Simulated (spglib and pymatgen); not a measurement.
```
CELL_PARAMETERS angstrom
      5.44006    -3.27802     0.00000
      5.44006     3.27802     0.00000
      0.00000     0.00000     5.15632
ATOMIC_POSITIONS crystal
  Cu 0.72125 0.27875 0.25000
  Cu 0.27875 0.72125 0.75000
  B  0.07421 0.69817 0.25000
  B  0.92579 0.30183 0.75000
  B  0.69817 0.07421 0.75000
  B  0.30183 0.92579 0.25000
  B  0.29680 0.29680 0.50000
  B  0.70320 0.70320 0.50000
  B  0.70320 0.70320 0.00000
  B  0.29680 0.29680 0.00000
  O  0.07827 0.92173 0.25000
  O  0.92173 0.07827 0.75000
  O  0.19709 0.24385 0.75000
  O  0.80291 0.75615 0.25000
  O  0.24385 0.19709 0.25000
  O  0.75615 0.80291 0.75000
  O  0.81008 0.44460 0.97902
  O  0.18992 0.55540 0.02098
  O  0.18992 0.55540 0.47902
  O  0.81008 0.44460 0.52098
  O  0.44460 0.81008 0.02098
  O  0.55540 0.18992 0.97902
  O  0.55540 0.18992 0.52098
  O  0.44460 0.81008 0.47902
```

**Question.** Give the reciprocal lattice vectors (with 2π) and the volume of the Brillouin zone.

**Answer.** rows in 1/Å:
```
 0.5775  -0.9584   0.0000
 0.5775   0.9584   0.0000
 0.0000   0.0000   1.2185
```

Zone volume 1.349 Å⁻³.

**Question.** Reduce the Γ-centred 8×8×10 Monkhorst–Pack mesh by symmetry and time reversal: how many points are left?

**Answer.** 126 of 640.

Structure: Materials Project mp-555093, relaxed with DFT. Analysis: spglib and pymatgen, 0.01 Å.
